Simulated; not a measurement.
Input file for the program: R-PBE/def2-TZVPPD on PH3 (SMILES P) with ghost functions, monomers drawn apart or pushed together. Files ending in .json are basis or fitting sets from the Basis Set Exchange.

Input for the program:
```yaml
crystal:
  periodic: [false, false, false]
  atoms:
    - {symbol: P, position_ang: [0.46594551, 0.04365740, 0.27277868]}
    - {symbol: H, position_ang: [-0.91299656, -0.17786420, 0.04703870]}
    - {symbol: H, position_ang: [0.27891619, 1.35649639, 0.76593879]}
    - {symbol: H, position_ang: [0.70849760, 0.48006517, -1.06108161]}
basis:
  gaussian:
    orbitals: def2-TZVPPD.json
    ghost_atoms:
      - {symbol: C, position_ang: [0.43413313, 0.46997927, 3.62185290]}
      - {symbol: N, position_ang: [-0.60889178, -0.24026702, 2.88326597]}
      - {symbol: H, position_ang: [0.23028993, 1.54144079, 3.58901576]}
      - {symbol: H, position_ang: [1.39315269, 0.30621446, 3.12830188]}
      - {symbol: H, position_ang: [0.53778615, 0.17645941, 4.67451843]}
      - {symbol: H, position_ang: [-1.51853567, -0.08931945, 3.30212806]}
      - {symbol: H, position_ang: [-0.43769171, -1.23834797, 2.88787257]}
hamiltonian:
  xc: {name: PBE}
scf: {lower_state_search: off}
```

Output:

```
WARN dft: RAYON_NUM_THREADS=1 ignored (pool sized by the plan → 1); use --threads N
Functional definition: PBE
these checks for a lower state are left out or cut short: stability, starts, cluster_reference, orbital_swaps, neighbouring_geometries, increment
integrals: 0.15 GiB planned
1086 factors; their error is unknown
mean field: 1.24 GiB planned
mean field evaluation 1: about -9332.1518 eV, gradient 1.6e1 eV
mean field evaluation 2: about -9332.4388 eV, gradient 1.5e1 eV
mean field evaluation 4: about -9333.0898 eV, gradient 6.2e-1 eV
mean field evaluation 8: about -9333.0725 eV, gradient 8.4e-3 eV
mean field -9333.07253354 eV, -342.9840894237 hartree, gradient 5.1e-6 eV, S^2 0.000000; 0 other end points of the search recorded, 0 dependent functions left out
reference -9333.07257203 eV, -342.9840908384 hartree; 9, 9 occupied and 249, 249 virtual orbitals, 1086 factors
Total energy: -9333.07257203 eV, -342.9840908384 hartree
Checks for a lower state left out: stability, starts, cluster_reference, orbital_swaps, neighbouring_geometries, increment
```

The run converged.

Cost: around 1.9 core-seconds (rough).
